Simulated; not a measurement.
**Worked example: self-consistent single point of Au (Fm-3m, 1 atom in the cell) in the unnamed code**

Method: PBEsol, PAW files made with PBE (plane waves; the unnamed code).

The input file:

Input for the unnamed code:
```yaml
crystal:
  lattice:
    - [0.00000000, 2.03388000, 2.03388000]
    - [2.03388000, 0.00000000, 2.03388000]
    - [2.03388000, 2.03388000, 0.00000000]
  atoms:
    - { symbol: Au, position_ang: [0.00000000, 0.00000000, 0.00000000] }
basis:
  ecutwfc: 420.0
kpoints:
  mp_grid:
    grid: [14, 14, 14]
hamiltonian:
  xc: pbesol
  pseudopotentials:
    paw: { folder: ./paw }
    kind: paw
scf:
  occupations:
    method: fermi_dirac
    width: 0.1
output:
  forces: true
  eigenvalues: true
  stress: true
```

Output, abridged:

```
WARN dft: RAYON_NUM_THREADS=1 ignored (pool sized by the plan → 1); use --threads N
Pseudopotentials: kind: paw
Pseudopotential: Au, paw, valence charge 19
Crystal: 1 atoms, lattice volume = 16.827 Å³
Basis set: ecut = 420 eV, 331 PW (Γ), exchange–correlation on 40×40×40 points (8 copies of the dense FFT grid, shifted against one another)
Bands: 14, of which v1, the nominal top of the filled ones, is band 10 counted from 1 (9 counted from 0)
Symmetry: 48 space group operations
Space group: Fm-3m (ITA 225), of the structure as read, at distance tolerance 2.6e-5 Å
k-points: 104 of 2744
PAW frozen core: Au, regenerated for the run's functional, and the local potential with it
Initial density: superposition of atomic densities (chi_scale 0.1, normalization cell)
Initial wavefunctions: pseudopotential atomic-orbital guess
Eigensolver: davidson
Functional: x = pbesol(κ = 0.804, μ = 0.12345679012345678), c = pbesol(β = 0.046)
SCF iter   1: F=—  HF=-13009.165429 eV  |F-HF|=—  |Δ(HF+E_count)|=         —  Δρ=7.52e-2  dr2=1.04e0  ethr=3.10e-3  ⟨swp⟩=4.1  Hψ=6970  notcnv=0
all-band conjugate gradients solve this SCF's bands
preconditioner: auto → none
SCF iter   2: F=—  HF=-13008.904800 eV  |F-HF|=—  |Δ(HF+E_count)|=   2.61e-1  Δρ=3.41e-2  dr2=2.07e-1  ethr=3.10e-3  ⟨swp⟩=2.0  Hψ=2722  notcnv=0  defer=12
SCF iter   3: F=—  HF=-13008.841626 eV  |F-HF|=—  |Δ(HF+E_count)|=   6.32e-2  Δρ=5.07e-3  dr2=1.74e-3  ethr=1.09e-3  ⟨swp⟩=2.1  Hψ=2355  notcnv=0  defer=12
SCF iter   4: F=—  HF=-13008.843061 eV  |F-HF|=—  |Δ(HF+E_count)|=   1.44e-3  Δρ=5.68e-4  dr2=4.00e-5  ethr=9.16e-6  ⟨swp⟩=2.0  Hψ=2478  notcnv=0  defer=12
SCF iter   5: F=—  HF=-13008.843062 eV  |F-HF|=—  |Δ(HF+E_count)|=   7.15e-7  Δρ=2.93e-5  dr2=5.49e-8  ethr=5.26e-10  ⟨swp⟩=4.6  Hψ=8040  notcnv=0
SCF iter   6: F=-13008.843062 eV  HF=-13008.843062 eV  |F-HF|=1.06e-8  |Δ(HF+E_count)|=   5.05e-9  Δρ=9.19e-6  dr2=1.35e-8  ethr=2.89e-10  ⟨swp⟩=2.0  Hψ=4756  notcnv=0
SCF 1 converged in 6 iterations: F = -13008.843062 eV  dr2 = 1.35e-8
SCF converged after 6 iterations
Free energy (F): -13008.843062 eV
Harris-Foulkes:  -13008.843062 eV  (|F-HF|=1.06e-8)
Internal energy: -13008.832544 eV  (E = F + TS)
E sigma→0 (E₀):  -13008.837803 eV
Entropy (-TS):   -0.010518 eV (-10.518 meV/atom)
Fermi energy:    20.708107 eV
--- Per-component energies (eV) ---
  E_band       = -206.220588
  E_kinetic    = 578.021201
  E_local      = -1682.730749  (includes V_loc(G=0)·N_el)
  E_nonlocal   = 101.516330
  E_hartree    = 728.129046
  E_xc         = -214.166238
  E_vxc        = -261.137837  (∫ρ·V_xc dr)
  E_paw        = -9590.369766  (= ΣΔE_a)
  E_vpaw       = -398.155629  (= ΣTr[D̂ρ^β])
  E_aug_tail   = 0.001666  (compensation charges beyond the density's cutoff)
  E_ewald      = -2929.543560
  E_core_change = 0.309527  (= ΣΔE_core)
  E_smearing   = -0.010518  (= −TS)
  E_closure    = 0.000000  (closes the sum)
  Σ components = -13008.843062   (vs F -13008.843062, Δ=0.00e0)
--- Forces (eV/Å), atoms counted from 1 ---
  atom   1  Au    -0.00000000     0.00000000     0.00000000
  max |Σ_I F_I| component: 3.49e-32 eV/Å
--- Stress (GPa, compression-positive) ---
        2.027329      -0.000000       0.000000
       -0.000000       2.027329       0.000000
        0.000000       0.000000       2.027329
  P = ⅓ Tr σ = 2.0273 GPa (20.273 kbar)
  The stress holds the Pulay correction. Without it, at fixed plane waves, as pw.x and ABINIT print it: P = 1.9783 GPa
--- Band table (eV; the first three rows and the last of 104) ---
  k-point 0: bands = ["-84.8921", "-36.0994", "-36.0994", "-36.0994", "10.6555", "15.9788", "15.9788", "15.9788", "17.5493", "17.5493", "35.1388", "39.2014", "39.2014", "39.2014"]
  k-point 1: bands = ["-84.8915", "-36.1110", "-36.1012", "-36.1012", "10.8359", "15.9189", "16.0413", "16.0413", "17.5212", "17.5212", "35.3515", "38.1135", "39.4191", "39.4191"]
  k-point 2: bands = ["-84.8897", "-36.1434", "-36.1060", "-36.1060", "11.3515", "15.7860", "16.1858", "16.1858", "17.4847", "17.4847", "35.5333", "36.3112", "40.0103", "40.0103"]
  k-point 103: bands = ["-84.8753", "-36.2687", "-36.2396", "-36.1897", "14.5749", "15.0593", "15.9699", "17.4778", "19.1174", "25.5225", "26.1299", "27.8919", "30.2212", "42.5325"]
```

The run converged in 6 iterations.

The starting cell has typed, rounded lattice constants, without a prior relaxation at this level. Its lattice was rescaled by up to half a per cent. Spin-orbit coupling is off. The unnamed code's pressure includes its estimate of the finite-basis (Pulay) stress.
